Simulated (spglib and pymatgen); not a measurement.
Space group P-3m1 (No. 164); a = 8.6915 Å, b = 8.6915 Å, c = 4.4832 Å, α = 90.00°, β = 90.00°, γ = 120.00°

```csv
atom,site,symmetry,x,y,z
Li,6g,.2.,0.0000,0.3431,0.0000
Mn,2d,3m.,0.3333,0.6667,0.4909
Mn,1a,-3m.,0.0000,0.0000,0.0000
F,6i,.m.,0.1046,0.2092,0.2157
F,6i,.m.,0.4653,0.2327,0.2739
F,6i,.m.,0.1304,0.5652,0.2511
```

Primitive lattice vectors (Å):
```
 8.6915   0.0000   0.0000
-4.3458   7.5271   0.0000
 0.0000   0.0000   4.4832
```

Problem. Compute the reciprocal basis b1, b2, b3 (a_i·b_j = 2π δ_ij).

Solution. rows in 1/Å:
```
0.7229  0.4174  0.0000
0.0000  0.8347  0.0000
0.0000  0.0000  1.4015
```

Zone volume 0.8457 Å⁻³.

Problem. Reduce the Γ-centred 6×6×10 Monkhorst–Pack mesh by symmetry and time reversal: how many points are left?

Solution. 54 of 360.

Problem. Give a standard band path and its points in this reciprocal basis.

Solution. One answer among several that fit: the path of Hinuma et al. (seekpath, lattice type hP2): Γ–M, M–K, K–Γ, Γ–A, A–L, L–H, H–A, L–M, H–K.

```csv
point,k1,k2,k3
Γ,0.0000,0.0000,0.0000
M,0.5000,0.0000,0.0000
K,0.3333,0.3333,0.0000
A,0.0000,0.0000,0.5000
L,0.5000,0.0000,0.5000
H,0.3333,0.3333,0.5000
```

Structure: Materials Project mp-17754, relaxed with DFT. (spglib and pymatgen; tolerance 0.01 Å.)
